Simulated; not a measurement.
## Si15P: finite-temperature simulation (2090 K)

System: composition Si15P, cell Si60P4, held well above this temperature first [in the run: it was liquid; mean temperature 2075 K (target 2090 K); density 2.44 g/cm³; mean pressure 0.6 GPa against a target of 0].

Method: PBE (plane waves, PAW).

| Item | Value |
|---|---|
| number of atoms | 64 |
| time step | 2.0 fs; target pressure 0 GPa |
| sampled time | 6.0 ps (NVE); in preparation the cell's shape was held |
| plane-wave cutoff | 420 eV |
| k-points | one point, (1/4, 1/4, 1/4) |
| Fermi-Dirac width | 0.180 eV |
| spin | not polarised; no spin-orbit coupling |

| Item | Value |
|---|---|
| mean temperature | 2075 ± 13 K |
| mean pressure | 0.59 ± 0.06 GPa |
| volume per atom | 19.2 Å³ |
| density | 2.44 g/cm³ |
| first peak of g(P-P) | 2.22 Å, height 2.4 |
| first minimum of g(P-P) | near 2.8 Å |
| first peak of g(P-Si) | 2.34 Å, height 2.1 |
| first minimum of g(P-Si) | near 3.1 Å |
| first peak of g(Si-Si) | 2.49 Å, height 2.1 |
| first minimum of g(Si-Si) | near 3.3 Å |
| coordination of P (bonds up to P-P 2.82, P-Si 3.06 Å) | 5.1 (5-fold 34 %, 6-fold 23 %, 4-fold 22 %) |
| coordination of Si (bonds up to P-Si 3.06, Si-Si 3.26 Å) | 6.9 (7-fold 30 %, 6-fold 25 %, 8-fold 20 %) |
| Si-Si-Si angle | mean 98°, spread 33°, most frequent near 56° |
| P-Si-Si angle | mean 100°, spread 32°, most frequent near 98° |
| Si-P-Si angle | mean 100°, spread 31°, most frequent near 100° |
| state | all species diffuse (liquid) |
| diffusion coefficient of Si (no finite-size correction) | 36 × 10⁻⁵ cm²/s (± 5) |
| mean vibrational (phonon) frequency | 5.1 THz |

The cell was prepared with CHGNet: 80 FIRE steps from the random lattice; melt: 1200 steps of 1.5 fs, 2839 K, NVT (Langevin); cool: 300 steps of 1.5 fs, 2839 to 2090 K, NVT (Langevin); cool: 600 steps of 2.0 fs, 2090 K, Langevin with a Berendsen-type barostat every 10 steps; settle: 1200 steps of 2.0 fs, 2090 K, Langevin with a Berendsen-type barostat every 10 steps; hold: 300 steps, 2090 K, NVT (Langevin) at the mean cell. DFT then ran 330 Langevin steps, with the cell rescaled towards the target pressure between stages. The solute's share, one atom in sixteen, is far above doping levels in devices. The cell wasn't fully relaxed to the target pressure: the run's mean is 0.6 GPa. On the run's last frame a denser k-mesh moved the forces by 0.095 eV/Å rms, the static pressure by 0.04 GPa and the free energy by 1 meV/atom, which is about how far such values are converged. Warnings of the run: stress scf threshold loose, symmetry auto disabled.

The cell is small and the run short, so the averages carry size and sampling errors.

The run took around 15 core-hours (rough).
